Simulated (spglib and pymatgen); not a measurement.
Space group Cm (No. 8); a = 14.1782 Å, b = 3.6018 Å, c = 6.0986 Å, α = γ = 90.00°, β = 114.62°

```
atom  site  symmetry       x       y       z
----  ----  --------  ------  ------  ------
Hf      2a         m  0.2533  0.5000  0.7673
Cr      2a         m  0.2462  0.0000  0.2325
Ag      2a         m  0.0017  0.5000  0.5193
S       2a         m  0.1381  0.5000  0.9859
S       2a         m  0.3665  0.0000  0.0342
S       2a         m  0.1433  0.0000  0.4677
S       2a         m  0.3510  0.5000  0.4931
```

What layers does a cut along (010) meet, and what is the surface unit cell?

Surface mesh 6.099 Å × 12.891 Å, angle 90.9°, area 78.61 Å². The stacking repeats (up to a lateral shift) every 1.801 Å. Layers (atoms within 0.1 Å grouped), per mesh:

| layer | height (Å) | atoms | gap to next (Å) |
|---|---|---|---|
| 1 | 0.00 | Ag Cr Hf S4 | 1.80 |

The structure is the DFT-relaxed one (GGA, GGA+U or r2SCAN) of Materials Project entry mp-1246783. (spglib and pymatgen; tolerance 0.01 Å.)
